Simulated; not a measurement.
## Worked example: self-consistent single point of CdPbF6 (P1, 8 atoms in the cell) in the unnamed code

Computed with LDA (PW92), PAW files made with PBE (plane waves; the unnamed code).

This input was run:

Input for the unnamed code:
```yaml
crystal:
  lattice:
    - [2.643950, 1.526485, 5.111937]
    - [-2.643950, 1.526485, 5.111937]
    - [0.000000, -3.052970, 5.111937]
  atoms:
    - { symbol: Cd, position_ang: [0.020046, 0.027010, 7.698684] }
    - { symbol: Pb, position_ang: [0.008202, -0.007962, 0.006461] }
    - { symbol: F, position_ang: [-0.982423, -1.495913, 8.993144] }
    - { symbol: F, position_ang: [0.958313, 1.483898, 6.312445] }
    - { symbol: F, position_ang: [1.779296, -0.082313, 9.003665] }
    - { symbol: F, position_ang: [-1.793159, 0.047297, 6.345453] }
    - { symbol: F, position_ang: [-0.829127, 1.603273, 8.968740] }
    - { symbol: F, position_ang: [0.838854, -1.575285, 6.346746] }
basis:
  ecutwfc: 30.9 Ry
kpoints:
  mp_grid:
    grid: [3, 3, 3]
hamiltonian:
  xc: lda
  pseudopotentials:
    paw: { folder: ./paw }
    kind: paw
scf:
  occupations:
    method: fermi_dirac
    width: 0.0007 Ry
output:
  forces: true
  eigenvalues: true
  stress: true
```

Output (repeated stretches shortened):

```
WARN dft: RAYON_NUM_THREADS=1 ignored (pool sized by the plan → 1); use --threads N
Pseudopotentials: kind: paw
Pseudopotential: Cd, paw, valence charge 20
Pseudopotential: Pb, paw, valence charge 14
Pseudopotential: F, paw, valence charge 7
Crystal: 8 atoms, lattice volume = 123.789 Å³
Basis set: ecut = 420.4159175005146 eV, 2399 PW (Γ)
Bands: 46, of which v1, the nominal top of the filled ones, is band 38 counted from 1 (37 counted from 0)
Symmetry: 1 space group operations
Space group: P1 (ITA 1), of the structure as read, at distance tolerance 5.0e-5 Å
k-points: 14 of 27 (time reversal used)
PAW frozen core: Cd, regenerated for the run's functional, and the local potential with it
PAW frozen core: Pb, regenerated for the run's functional, and the local potential with it
PAW frozen core: F, regenerated for the run's functional, and the local potential with it
Initial density: superposition of atomic densities (chi_scale 0.1, normalization cell, long waves kept (reshape's long-wave potential 0.18 eV rms))
Initial wavefunctions: pseudopotential atomic-orbital guess
Eigensolver: davidson
Functional: x = slater, c = lda
SCF iter   1: F=—  HF=-24493.525906 eV  |F-HF|=—  |Δ(HF+E_count)|=         —  Δρ=1.49e-1  dr2=2.66e1  ethr=3.10e-3  ⟨swp⟩=6.7  Hψ=2620  notcnv=0
all-band conjugate gradients solve this SCF's bands
preconditioner: auto → Resta (q_TF=auto, 2.515 Å⁻¹)
SCF iter   2: F=—  HF=-24484.630375 eV  |F-HF|=—  |Δ(HF+E_count)|=    8.90e0  Δρ=4.73e-2  dr2=2.86e0  ethr=3.10e-3  ⟨swp⟩=4.1  Hψ=1671  notcnv=0  defer=41
SCF iter   3: F=—  HF=-24483.695446 eV  |F-HF|=—  |Δ(HF+E_count)|=   9.35e-1  Δρ=1.96e-2  dr2=5.60e-1  ethr=3.10e-3  ⟨swp⟩=2.8  Hψ=1146  notcnv=0  defer=41
SCF iter   4: F=—  HF=-24483.465366 eV  |F-HF|=—  |Δ(HF+E_count)|=   2.30e-1  Δρ=5.49e-3  dr2=4.80e-2  ethr=7.37e-4  ⟨swp⟩=3.7  Hψ=1298  notcnv=0  defer=40
SCF iter   5: F=—  HF=-24483.453615 eV  |F-HF|=—  |Δ(HF+E_count)|=   1.18e-2  Δρ=2.36e-3  dr2=5.70e-3  ethr=6.32e-5  ⟨swp⟩=3.0  Hψ=1170  notcnv=0  defer=40
SCF iter   6: F=—  HF=-24483.454461 eV  |F-HF|=—  |Δ(HF+E_count)|=   8.47e-4  Δρ=2.80e-3  dr2=6.24e-3  ethr=7.50e-6  ⟨swp⟩=3.0  Hψ=1224  notcnv=0  defer=40
SCF iter   7: F=—  HF=-24483.453095 eV  |F-HF|=—  |Δ(HF+E_count)|=   1.37e-3  Δρ=2.83e-4  dr2=1.11e-4  ethr=7.50e-6  ⟨swp⟩=2.4  Hψ=917  notcnv=0  defer=40
SCF iter   8: F=—  HF=-24483.453169 eV  |F-HF|=—  |Δ(HF+E_count)|=   7.40e-5  Δρ=3.14e-4  dr2=7.77e-5  ethr=1.46e-7  ⟨swp⟩=2.0  Hψ=1085  notcnv=0  defer=40
SCF iter   9: F=—  HF=-24483.453161 eV  |F-HF|=—  |Δ(HF+E_count)|=   8.03e-6  Δρ=5.30e-5  dr2=2.70e-6  ethr=1.02e-7  ⟨swp⟩=2.0  Hψ=945  notcnv=0  defer=40
SCF iter  10: F=—  HF=-24483.453162 eV  |F-HF|=—  |Δ(HF+E_count)|=   7.69e-7  Δρ=1.31e-5  dr2=2.09e-7  ethr=3.55e-9  ⟨swp⟩=2.0  Hψ=1122  notcnv=0  defer=40
SCF iter  11: F=-24483.453162 eV  HF=-24483.453162 eV  |F-HF|=1.81e-8  |Δ(HF+E_count)|=   1.49e-7  Δρ=8.15e-6  dr2=6.19e-8  ethr=1.32e-10  ⟨swp⟩=14.0  Hψ=3121  notcnv=0
SCF 1 converged in 11 iterations: F = -24483.453162 eV  dr2 = 6.19e-8
SCF converged after 11 iterations
Free energy (F): -24483.453162 eV
Harris-Foulkes:  -24483.453162 eV  (|F-HF|=1.81e-8)
Internal energy: -24483.453162 eV  (E = F + TS)
E sigma→0 (E₀):  -24483.453162 eV
Fermi energy:    2.926083 eV
--- Per-component energies (eV) ---
  E_band       = -892.705343
  E_kinetic    = 1907.042973
  E_local      = -8932.005506  (includes V_loc(G=0)·N_el)
  E_nonlocal   = 985.451601
  E_hartree    = 3676.015673
  E_xc         = -798.993861
  E_vxc        = -904.655041  (∫ρ·V_xc dr)
  E_paw        = -15221.565299  (= ΣΔE_a)
  E_vpaw       = -1300.579465  (= ΣTr[D̂ρ^β])
  E_aug_tail   = 0.004319  (compensation charges beyond the density's cutoff)
  E_ewald      = -6100.771519
  E_core_change = 1.368456  (= ΣΔE_core)
  E_smearing   = -0.000000  (= −TS)
  E_closure    = -0.000000  (closes the sum)
  Σ components = -24483.453162   (vs F -24483.453162, Δ=0.00e0)
--- Forces (eV/Å), atoms counted from 1 ---
  atom   1  Cd    -0.12825646    -0.19362149    -0.25672432
  atom   2  Pb     0.02940606     0.07810029     0.20279042
  atom   3  F      0.11085915     0.15913513    -0.11383876
  atom   4  F     -0.01310540    -0.13356491     0.08175555
  atom   5  F     -0.04092667    -0.13882005     0.06702968
  atom   6  F      0.17394218     0.27719754    -0.00822356
  atom   7  F      0.17480601     0.01031782     0.06404056
  atom   8  F     -0.30674274    -0.05875279    -0.03681983
  max |Σ_I F_I| component: 1.79e-5 eV/Å
--- Stress (GPa, compression-positive) ---
       -3.347017      -0.018588      -0.696854
       -0.018587      -4.131633      -0.080221
       -0.696854      -0.080222      -4.080340
  P = ⅓ Tr σ = -3.8530 GPa (-38.530 kbar)
  The stress holds the Pulay correction. Without it, at fixed plane waves, as pw.x and ABINIT print it: P = -4.3871 GPa
--- Band table (eV; the first three rows and the last of 14) ---
  k-point 0: bands = ["-96.1097", "-57.2953", "-57.2892", "-57.2704", "-18.5757", "-18.2625", "-18.1789", "-18.0091", "-17.8649", "-17.8093", "-12.0141", "-12.0096", "-11.9978", "-11.6839", "-11.6762", "-4.7008", "-2.9343", "-2.9332", "-2.5463", [...]
  k-point 1: bands = ["-96.1097", "-57.2953", "-57.2892", "-57.2704", "-18.4741", "-18.2392", "-18.1765", "-18.0278", "-17.9252", "-17.8741", "-12.0113", "-12.0100", "-11.9935", "-11.6770", "-11.6697", "-4.5843", "-3.2250", "-3.1572", "-2.6086", [...]
  k-point 2: bands = ["-96.1097", "-57.2953", "-57.2892", "-57.2704", "-18.4444", "-18.2637", "-18.1787", "-18.0676", "-17.9045", "-17.8585", "-12.0129", "-12.0063", "-11.9955", "-11.6756", "-11.6696", "-4.5909", "-3.2262", "-3.1587", "-2.6139", [...]
  k-point 13: bands = ["-96.1097", "-57.2953", "-57.2892", "-57.2704", "-18.4166", "-18.2715", "-18.1713", "-18.0507", "-17.9388", "-17.8705", "-12.0141", "-12.0060", "-11.9944", "-11.6848", "-11.6760", "-4.7500", "-3.2004", "-2.6757", "-2.5717", [...]
```

The run converged in 11 iterations.

The starting cell comes from a database of computed structures (which also holds hypothetical and non-ambient phases and stackings), without a prior relaxation at this level. Its atoms were displaced at random from the sites of space group no. 148. Spin-orbit coupling is off. With a pressure of about -4 GPa the cell is away from its equilibrium volume at this level. The unnamed code's pressure includes its estimate of the finite-basis (Pulay) stress. Without the estimate this run gives -4.39 GPa.
